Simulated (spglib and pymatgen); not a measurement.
Simulated powder pattern, Cu Kα1, λ = 1.54056 Å (kinematic, ideal powder, no thermal factors, no anomalous dispersion; the 14 strongest lines at most, above 1 %, up to 2θ = 90°):

```csv
2θ (°),I/Imax (%)
28.25,51
32.73,100
46.97,71
55.71,23
58.42,24
68.60,11
75.77,9.5
78.11,31
87.29,23
```

Question: Pick the candidate that matches the pattern.
A. MgTe, F-43m (No. 216), a = b = c = 6.4640 Å, α = β = γ = 90.00°
B. BeSe, F-43m (No. 216), a = b = c = 5.1679 Å, α = β = γ = 90.00°
C. MgSe2, Pa-3 (No. 205), a = b = c = 6.4600 Å, α = β = γ = 90.00°
D. MgSe, Fm-3m (No. 225), a = b = c = 5.4675 Å, α = β = γ = 90.00°

Answer: D, MgSe, Fm-3m (No. 225), a = b = c = 5.4675 Å, α = β = γ = 90.00°

Other candidates: MgSe2, DFT-relaxed, Materials Project mp-1103590; MgTe, DFT-relaxed, Materials Project mp-13033; BeSe, DFT-relaxed, Materials Project mp-1541.

Structure: Materials Project mp-10760, relaxed with DFT. Analysis: spglib and pymatgen, 0.01 Å.
